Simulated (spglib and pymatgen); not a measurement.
Film: MgCd(CO3)2, R-3, hexagonal axes (No. 148), a = b = 4.8579 Å, c = 15.7656 Å, α = β = 90.00°, γ = 120.00°.

Substrate: TiO2, P4₂/mnm (No. 136), a = b = 4.5998 Å, c = 2.9592 Å, α = β = γ = 90.00°; face (100).

### Question
How well do low-index faces of MgCd(CO3)2 match TiO2 (100)? Give a small common cell within about 3 % in length and 1 % in angle.

### Answer
Several could match; the one computed here: lattice matching after Zur and McGill, cells up to 250 Å², about 3 % in length and 1 % in angle, strain as put on the film; geometry alone, chemistry at the interface ignored.

```csv
film face,film meshes,substrate meshes,area (Å²),side 1 (Å),side 2 (Å),angle (°),strain 1 (%),strain 2 (%)
(001),none,–,–,–,–,–,–,–
(100),2,11,149.7,9.66,15.49,89.4,-0.5,-1.7
(110),5,16,217.8,7.50,29.06,89.8,-2.5,+1.0
(012),6,13,177.0,12.78,15.02,67.2,-0.6,+3.0
```

TiO2: Coordinates from mp-2657 of the Materials Project (computed, not measured).

Coordinates from mp-1222080 of the Materials Project (computed, not measured). Worked out with spglib and pymatgen to 0.01 Å.
